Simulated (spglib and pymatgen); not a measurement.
```cif
data_Nd8Te12
_chemical_formula_sum 'Nd8 Te12'
_space_group_name_H-M_alt 'Pnma'
_space_group_IT_number 62
_space_group_name_Hall '-P 2ac 2n'
_cell_length_a 12.35620
_cell_length_b 4.43786
_cell_length_c 12.07680
_cell_angle_alpha 90.000
_cell_angle_beta 90.000
_cell_angle_gamma 90.000
loop_
_atom_site_label
_atom_site_type_symbol
_atom_site_symmetry_multiplicity
_atom_site_Wyckoff_symbol
_atom_site_fract_x
_atom_site_fract_y
_atom_site_fract_z
_atom_site_occupancy
Nd1 Nd 4 c 0.19605 0.25000 0.00168 1
Nd2 Nd 4 c 0.01617 0.25000 0.31244 1
Te1 Te 4 c 0.04268 0.75000 0.12358 1
Te2 Te 4 c 0.27442 0.25000 0.30272 1
Te3 Te 4 c 0.11855 0.25000 0.55692 1
```

Q: How many optical modes are there at Γ, of which symmetry, and which show in IR and Raman spectra?

A: Point group mmm, 20 atoms in the primitive cell, 60 modes. Γ = 10Ag + 5B1g + 10B2g + 5B3g + 5Au + 10B1u + 5B2u + 10B3u. Acoustic: B1u + B2u + B3u. IR active: 9B1u + 4B2u + 9B3u. Raman active: 10Ag + 5B1g + 10B2g + 5B3g. Silent: 5Au. (Labels as in phonopy's character tables, standard setting.)

Q: Can this crystal be polar, piezoelectric or chiral, and how many independent tensor components has it?

A: Point group: mmm
Centre of inversion: yes
Chiral (Sohncke) group: no
Spontaneous polarisation: forbidden
Dielectric tensor: 3 independent; non-zero ε11, ε22, ε33
Piezoelectric tensor: all zero
Elastic tensor: 9 independent; non-zero C11, C12, C13, C22, C23, C33, C44, C55, C66

(Cartesian frame: a along x, b in the xy plane; Voigt indices.)

Coordinates from mp-16380 of the Materials Project (computed, not measured). Analysis: spglib and pymatgen, 0.01 Å.
